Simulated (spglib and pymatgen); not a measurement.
**YbPd$_{3}$ in Pm-3m**

Space group Pm-3m (No. 221); a = b = c = 4.084 Å, α = β = γ = 90.00°

```json
[
 {"atom": "Yb", "site": "1a", "symmetry": "m-3m", "x": "0.0000", "y": "0.0000", "z": "0.0000"},
 {"atom": "Pd", "site": "3c", "symmetry": "4/mm.m", "x": "0.0000", "y": "0.5000", "z": "0.5000"}
]
```

What layers does a cut along (001) meet, and what is the surface unit cell?

Surface mesh 4.084 Å × 4.084 Å, angle 90.0°, area 16.68 Å². The stacking repeats (up to a lateral shift) every 4.084 Å. Layers (atoms within 0.1 Å grouped), per mesh:

```csv
layer,height (Å),atoms,gap to next (Å)
1,0.00,Pd2,2.04
2,2.04,Pd Yb,2.04
```

Structure: Materials Project mp-2391, relaxed with DFT. (spglib and pymatgen; tolerance 0.01 Å.)
